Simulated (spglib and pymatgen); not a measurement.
NaAlBr$_{4}$ in Pnma

Space group Pnma (No. 62); a = 13.810 Å, b = 7.522 Å, c = 7.524 Å, α = 90.00°, β = 90.00°, γ = 90.00°

```csv
atom,site,symmetry,x,y,z
Na,4c,.m.,0.1542,0.2500,0.4522
Al,4c,.m.,0.3994,0.2500,0.2005
Br,4c,.m.,0.0535,0.7500,0.4061
Br,8d,1,0.3019,0.0058,0.2609
Br,4c,.m.,0.0355,0.2500,0.1255
```

The cell is strained by -2 % along [100]; perpendicular directions and fractional coordinates are kept.

Q: Which space group has the crystal after this change?

A: Orthorhombic, point group mmm (order 8, from 8), Pearson symbol oP24. Sites in one of the equivalent settings:

Space group Pnma (No. 62); a = 13.534 Å, b = 7.522 Å, c = 7.524 Å, α = β = γ = 90.00°

| atom | site | symmetry | x | y | z |
|---|---|---|---|---|---|
| Na | 4c | .m. | 0.1542 | 0.2500 | 0.4522 |
| Al | 4c | .m. | 0.3994 | 0.2500 | 0.2005 |
| Br | 4c | .m. | 0.0535 | 0.7500 | 0.4061 |
| Br | 8d | 1 | 0.3019 | 0.0058 | 0.2609 |
| Br | 4c | .m. | 0.0355 | 0.2500 | 0.1255 |

Coordinates from mp-1210155 of the Materials Project (computed, not measured). Analysis: spglib and pymatgen, 0.01 Å.
